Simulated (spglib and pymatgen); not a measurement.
# TlSn₂Br₅: one structure

Space group I4/mcm (No. 140); a = b = 8.411 Å, c = 14.665 Å, α = β = γ = 90.00°

| atom | site | symmetry | x | y | z |
|---|---|---|---|---|---|
| Tl | 4a | 422 | 0.0000 | 0.0000 | 0.2500 |
| Sn | 8h | m.2m | 0.3210 | 0.1790 | 0.0000 |
| Br | 16l | ..m | 0.1632 | 0.3368 | 0.1368 |
| Br | 4c | 4/m.. | 0.0000 | 0.0000 | 0.0000 |

**Question.** With the formal charges Tl +1, Sn +2, Br -1, give the electrostatic site potentials and the Ewald energy per formula unit.

**Answer.** Ewald energy -51.50 eV per TlSn2Br5 (-4969 kJ/mol). Potentials: Tl (4a) -8.75 V, Sn (8h) -13.41 V, Br (16l) 7.69 V, Br (4c) 9.85 V (zero of potential: the cell average). This is the point-charge term alone, without repulsion, polarisation or covalency.

The structure is the DFT-relaxed one (GGA, GGA+U or r2SCAN) of Materials Project entry mp-568244. Worked out with spglib and pymatgen to 0.01 Å.
